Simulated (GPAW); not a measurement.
## Magnetic state of Co2 on Pd4 111 from several starts

Wanted: the moments of Co2 on Pd4 111 and the energy of each order that was tried.

Method: PBE; plane waves with GPAW's PAW setups, scalar-relativistic, in GPAW 26.7.0.

Report form: the programs' logs are mostly left out.

## 1. The starting structure

The cell holds 6 atoms: 4 Pd and 2 Co. Its edges and angles: a = 2.751 Å, b = 2.751 Å, c = 22.404 Å, α = 90.0°, β = 90.0°, γ = 120.0°. ideal sites on the substrate's mesh, layer spacings from atomic volumes, unrelaxed, 12 A of vacuum. Vacuum lies along c.

## 2. Run 1 (ferro ++)

Parallel moments need no larger cell; this start tests for a ferromagnetic state only.

File order1.py:

```python
import json
import numpy as np
from ase import Atoms
from ase.parallel import paropen, parprint
from gpaw import GPAW

atoms = Atoms(['Pd', 'Pd', 'Pd', 'Pd', 'Co', 'Co'],
    cell=[[2.750645, 0.0, 0.0],
         [-1.375323, 2.382129, 0.0],
         [0.0, 0.0, 22.4038]],
    scaled_positions=[[0.0, 0.0, 0.267811],
         [0.333333, 0.666667, 0.368085],
         [0.666667, 0.333333, 0.468358],
         [0.0, 0.0, 0.568631],
         [0.333333, 0.666667, 0.656575],
         [0.666667, 0.333333, 0.732189]],
    pbc=True,
    magmoms=[0.0, 0.0, 0.0, 0.0, 1.8, 1.8])
atoms.calc = GPAW(mode={'name': 'pw', 'ecut': 450},
    xc='PBE',
    kpts={'size': (18, 18, 1), 'gamma': True},
    occupations={'name': 'fermi-dirac', 'width': 0.05},
    convergence={'density': 1e-05, 'energy': 1e-05},
    maxiter=250,
    mixer={'name': 'pulay', 'beta': 0.03, 'nmaxold': 8, 'weight': 100},
    symmetry={'tolerance': 1e-4},
    txt='order1.txt')
e = atoms.get_potential_energy(force_consistent=True)
res = {'free_energy': e, 'energy_sigma0': atoms.get_potential_energy(), 'fermi_energy': atoms.calc.get_fermi_level()}
res['moments'] = atoms.get_magnetic_moments().tolist()
res['total'] = atoms.get_magnetic_moment()
parprint('site moments (muB):', np.round(res['moments'], 3))
parprint(f"total moment: {res['total']:.3f} muB")
parprint(f'free energy: {e:.6f} eV')
atoms.calc.write('order1.gpw')
with paropen('results.json', 'w') as f:
    json.dump(res, f)
```

Run with:

```
$ OMP_NUM_THREADS=1 mpirun -n 8 gpaw python order1.py > order1.log
```

Elapsed: 4.7 min, on 8 MPI ranks of Arm Neoverse V1, shared host; peak memory 1.9 GiB.

Spin moment in the augmentation sphere by atom:

| atom | spin moment in the augmentation sphere (μB) |
| --- | --- |
| Pd1 | 0.06 |
| Pd2 | 0.11 |
| Pd3 | 0.16 |
| Pd4 | 0.28 |
| Co5 | 1.92 |
| Co6 | 1.90 |

Read from the output:

| Item | Value |
| --- | --- |
| magnetization | 4.371 μB |
| final state | ferromagnetic |

After 87 cycles the largest moment stands at 1.92 μB.

## 3. Run 2 (antiferro +-)

An opposed order shows whether the pairs that it reverses prefer unlike signs.

order2.py is the script of step 2 with these lines changed:

```diff
@@ -17,3 +17,3 @@
     pbc=True,
-    magmoms=[0.0, 0.0, 0.0, 0.0, 1.8, 1.8])
+    magmoms=[0.0, 0.0, 0.0, 0.0, 1.8, -1.8])
 atoms.calc = GPAW(mode={'name': 'pw', 'ecut': 450},
@@ -26,3 +26,3 @@
     symmetry={'tolerance': 1e-4},
-    txt='order1.txt')
+    txt='order2.txt')
 e = atoms.get_potential_energy(force_consistent=True)
@@ -34,3 +34,3 @@
 parprint(f'free energy: {e:.6f} eV')
-atoms.calc.write('order1.gpw')
+atoms.calc.write('order2.gpw')
 with paropen('results.json', 'w') as f:
```

Run with:

```
$ OMP_NUM_THREADS=1 mpirun -n 8 gpaw python order2.py > order2.log
```

Elapsed: 18 min, on 8 MPI ranks; peak memory 1.9 GiB.

The run stopped without converging, so none of its numbers is a property of the system.

A smaller mixing step or another start is the usual next try.

## 4. Start 3: no spin polarisation

A run without seeds gives the energy of the state without moments.

nospin.py is the script of step 3 with these lines changed:

```diff
@@ -16,4 +16,3 @@
          [0.666667, 0.333333, 0.732189]],
-    pbc=True,
-    magmoms=[0.0, 0.0, 0.0, 0.0, 1.8, -1.8])
+    pbc=True)
 atoms.calc = GPAW(mode={'name': 'pw', 'ecut': 450},
@@ -26,11 +25,7 @@
     symmetry={'tolerance': 1e-4},
-    txt='order2.txt')
+    txt='nospin.txt')
 e = atoms.get_potential_energy(force_consistent=True)
 res = {'free_energy': e, 'energy_sigma0': atoms.get_potential_energy(), 'fermi_energy': atoms.calc.get_fermi_level()}
-res['moments'] = atoms.get_magnetic_moments().tolist()
-res['total'] = atoms.get_magnetic_moment()
-parprint('site moments (muB):', np.round(res['moments'], 3))
-parprint(f"total moment: {res['total']:.3f} muB")
 parprint(f'free energy: {e:.6f} eV')
-atoms.calc.write('order2.gpw')
+atoms.calc.write('nospin.gpw')
 with paropen('results.json', 'w') as f:
```

Run with:

```
$ OMP_NUM_THREADS=1 mpirun -n 8 gpaw python nospin.py > nospin.log
```

Run time: 77 s. Hardware: 8 MPI ranks; peak memory 1.7 GiB; 10 min of CPU time.

This step gave:

```yaml
final_state: non-magnetic (no spin polarisation)
```

It lies 397 meV a seeded atom over the first start.

## 5. Ranking

These are free energies at a smearing of 0.05 eV, so its entropy term is in the differences. They are divided by the number of seeded atoms, so that cells of unlike size compare.

Orders:

| start | final state | typed order kept | energy over the lowest (meV a seeded atom) | largest site moment (μB) | net moment (μB a primitive cell) | mesh matched | CPU time (s) |
| --- | --- | --- | --- | --- | --- | --- | --- |
| ferro ++ | ferromagnetic | yes | 0 | 1.925 | 4.371 | yes | 2189 |
| no spin polarisation | non-magnetic | - | 396.7 | 0 | 0 | yes | 614.1 |

## 6. Outcome

- lower run: with moments
- largest site moment: 1.92 μB
- next state: non-magnetic, 397 meV a seeded atom higher
- energy gained by spin polarisation: 397 meV a seeded atom

**Reading.** No opposed order could be compared. The parallel start holds moments up to 1.92 μB. 1 start gave no converged result and is missing from the ranking; a lower order may hide there. No antiferromagnetic order was obtained, so the session says nothing on how the moments order.

[Logs and program files are shortened in this print: banners, set-up blocks, solver, clock and traceback lines can be left out without a mark of their own.]

[Logs are printed without paths, hosts, clocks, repeated set-up lines and the standing remarks that a program may print on its own settings, such as how far it seeks lower states.]

[Hosts, paths, dates, database ids (printed as entryN), source tags and the programs' standing remarks are cut or masked in the printed files.]

[Where a cell is said to come from a database of computed structures, the database is the Materials Project.]
